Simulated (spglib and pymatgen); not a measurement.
## Ba3SrRu2O9 structure problem

The cell below is in an arbitrary setting: basis, origin, orientation and order of atoms are not standard.

```
CELL_PARAMETERS angstrom
     -5.08094     8.73735    11.33582
      7.62067   -12.49107    -7.42537
      3.17280     4.56567    -2.21817
ATOMIC_POSITIONS crystal
  Ba 0.71359 0.78505 0.21116
  Ba 0.98359 0.76305 0.18916
  Ba 0.81319 0.09265 0.85956
  Ba 0.01849 0.44395 0.53026
  Ba 0.54319 0.11465 0.88156
  Ba 0.50829 0.43375 0.54046
  O  0.77439 0.02685 0.31356
  O  0.06219 0.66065 0.94736
  O  0.50799 0.92085 0.49516
  O  0.03009 0.95555 0.01866
  O  0.75239 0.85085 0.75716
  O  0.49669 0.92215 0.05206
  O  0.08439 0.65985 0.40756
  O  0.55059 0.11775 0.40126
  O  0.23559 0.31105 0.75636
  O  0.44239 0.21785 0.66316
  O  0.28919 0.57295 0.85646
  O  0.48579 0.39865 0.01736
  O  0.46459 0.21705 0.12336
  O  0.97619 0.75995 0.66946
  O  0.29119 0.56665 0.31436
  O  0.01879 0.95685 0.57556
  O  0.04099 0.47905 0.05336
  O  0.23759 0.30475 0.21426
  Ru 0.41589 0.75095 0.18226
  Ru 0.27609 0.79195 0.22326
  Ru 0.11089 0.12675 0.88846
  Ru 0.25069 0.08575 0.84746
  Sr 0.76339 0.43885 0.53536
  Sr 0.26339 0.43885 0.53536
```

Determine the space group and list the independent atoms.

Monoclinic, point group 2/m, Pearson symbol mS60; the primitive cell holds 30 atoms. Sites, in one of the equivalent choices of origin:

Space group C2/c (No. 15); a = 6.0130 Å, b = 10.3524 Å, c = 15.1874 Å, α = γ = 90.00°, β = 91.72°

| atom | site | symmetry | x | y | z |
|---|---|---|---|---|---|
| Ba | 8f | 1 | 0.0110 | 0.3352 | 0.1040 |
| Ba | 4e | 2 | 0.0000 | 0.0051 | 0.7500 |
| Sr | 4a | -1 | 0.0000 | 0.0000 | 0.0000 |
| Ru | 8f | 1 | 0.0205 | 0.6674 | 0.1596 |
| O | 8f | 1 | 0.2276 | 0.0935 | 0.3917 |
| O | 8f | 1 | 0.0466 | 0.1744 | 0.6000 |
| O | 8f | 1 | 0.3169 | 0.0951 | 0.0770 |
| O | 4e | 2 | 0.0000 | 0.5167 | 0.2500 |
| O | 8f | 1 | 0.2791 | 0.2389 | 0.2374 |

Structure: Materials Project mp-6641, relaxed with DFT. By spglib and pymatgen, symprec 0.01 Å.
